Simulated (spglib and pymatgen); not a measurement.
Space group Fm-3m (No. 225); a = 12.163 Å, b = 12.163 Å, c = 12.163 Å, α = 90.00°, β = 90.00°, γ = 90.00°

```tsv
atom	site	symmetry	x	y	z
Er	4a	m-3m	0.0000	0.0000	0.0000
Er	8c	-43m	0.2500	0.2500	0.2500
P	24e	4m.m	0.0000	0.0000	0.2631
Pd	48h	m.m2	0.0000	0.1726	0.1726
Pd	32f	.3m	0.3840	0.3840	0.3840
```

Primitive lattice vectors (Å):
```
0.0000  6.0816  6.0816
6.0816  0.0000  6.0816
6.0816  6.0816  0.0000
```

Give the reciprocal lattice vectors (with 2π) and the volume of the Brillouin zone.

rows in 1/Å:
```
-0.5166   0.5166   0.5166
 0.5166  -0.5166   0.5166
 0.5166   0.5166  -0.5166
```

Zone volume 0.5514 Å⁻³.

How many irreducible k-points remain of a Γ-centred 6×6×6 mesh, with time reversal?

16 of 216.

The structure is the DFT-relaxed one (GGA, GGA+U or r2SCAN) of Materials Project entry mp-570798. Analysis: spglib and pymatgen, 0.01 Å.
